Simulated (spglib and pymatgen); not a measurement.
## Zn3Ag: a form to analyse

```yaml
crystal:
  lattice:
    - [2.84701, 0.00000, 0.00000]
    - [-1.42351, 2.46558, 0.00000]
    - [0.00000, 0.00000, 8.55841]
  atoms:
    - { symbol: Zn, position: [0.66667, 0.33333, 0.50000] }
    - { symbol: Zn, position: [0.33333, 0.66667, 0.25680] }
    - { symbol: Zn, position: [0.33333, 0.66667, 0.74320] }
    - { symbol: Ag, position: [0.66667, 0.33333, 0.00000] }
```

### Question
Give the reciprocal lattice vectors (with 2π) and the volume of the Brillouin zone.

### Answer
rows in 1/Å:
```
2.2069  1.2742  0.0000
0.0000  2.5484  0.0000
0.0000  0.0000  0.7342
```

Zone volume 4.129 Å⁻³.

### Question
How many irreducible k-points remain of a Γ-centred 18×18×6 mesh, with time reversal?

### Answer
148 of 1944.

Coordinates from mp-1215497 of the Materials Project (computed, not measured). Analysis: spglib and pymatgen, 0.01 Å.
